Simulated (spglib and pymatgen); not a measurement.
Nd2CuO4 in C2/m

Space group C2/m (No. 12); a = 5.6355 Å, b = 5.6435 Å, c = 6.5237 Å, α = γ = 90.00°, β = 113.06°

| atom | site | symmetry | x | y | z |
|---|---|---|---|---|---|
| Nd | 4i | m | 0.1553 | 0.5000 | 0.2990 |
| Cu | 2a | 2/m | 0.0000 | 0.0000 | 0.0000 |
| O | 4e | -1 | 0.2500 | 0.2500 | 0.0000 |
| O | 4h | 2 | 0.5000 | 0.2526 | 0.5000 |

Question: Expand the sites to the full conventional cell.

Answer: 14 atoms, in fractional coordinates:

| atom | x | y | z |
|---|---|---|---|
| Nd | 0.1553 | 0.5000 | 0.2990 |
| Nd | 0.3447 | 0.0000 | 0.7010 |
| Nd | 0.6553 | 0.0000 | 0.2990 |
| Nd | 0.8447 | 0.5000 | 0.7010 |
| Cu | 0.0000 | 0.0000 | 0.0000 |
| Cu | 0.5000 | 0.5000 | 0.0000 |
| O | 0.2500 | 0.2500 | 0.0000 |
| O | 0.2500 | 0.7500 | 0.0000 |
| O | 0.7500 | 0.2500 | 0.0000 |
| O | 0.7500 | 0.7500 | 0.0000 |
| O | 0.0000 | 0.2474 | 0.5000 |
| O | 0.0000 | 0.7526 | 0.5000 |
| O | 0.5000 | 0.2526 | 0.5000 |
| O | 0.5000 | 0.7474 | 0.5000 |

Coordinates from mp-33916 of the Materials Project (computed, not measured). (spglib and pymatgen; tolerance 0.01 Å.)
